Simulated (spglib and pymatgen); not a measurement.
Simulated powder pattern, Co Kα, λ = 1.79026 Å (kinematic, ideal powder, no thermal factors, no anomalous dispersion; the 14 strongest lines at most, above 1 %, up to 2θ = 90°):

| 2θ (°) | I/Imax (%) |
|---|---|
| 27.68 | 17 |
| 36.88 | 27 |
| 36.96 | 16 |
| 38.16 | 16 |
| 38.27 | 29 |
| 40.73 | 30 |
| 47.97 | 16 |
| 50.85 | 26 |
| 52.64 | 24 |
| 53.66 | 72 |
| 53.97 | 85 |
| 54.26 | 100 |
| 55.12 | 82 |
| 77.07 | 15 |

**Question.** Pick the candidate that matches the pattern.
(A) Ge2Mo, I4/mmm (No. 139), a = b = 3.3202 Å, c = 8.1864 Å, α = β = γ = 90.00°
(B) FeGe2, I4/mcm (No. 140), a = b = 5.9191 Å, c = 4.9028 Å, α = β = γ = 90.00°
(C) YGe, Cmcm (No. 63), a = 4.2826 Å, b = 10.7244 Å, c = 3.9546 Å, α = β = γ = 90.00°
(D) FeGe, C2/m (No. 12), a = 11.6470 Å, b = 3.9663 Å, c = 4.8950 Å, α = γ = 90.00°, β = 104.13°

**Answer.** D, FeGe, C2/m (No. 12), a = 11.6470 Å, b = 3.9663 Å, c = 4.8950 Å, α = γ = 90.00°, β = 104.13°

Other candidates: YGe, DFT-relaxed, Materials Project mp-9971; Ge2Mo, DFT-relaxed, Materials Project mp-10201; FeGe2, DFT-relaxed, Materials Project mp-21117.

The structure is the DFT-relaxed one (GGA, GGA+U or r2SCAN) of Materials Project entry mp-22510. By spglib and pymatgen, symprec 0.01 Å.
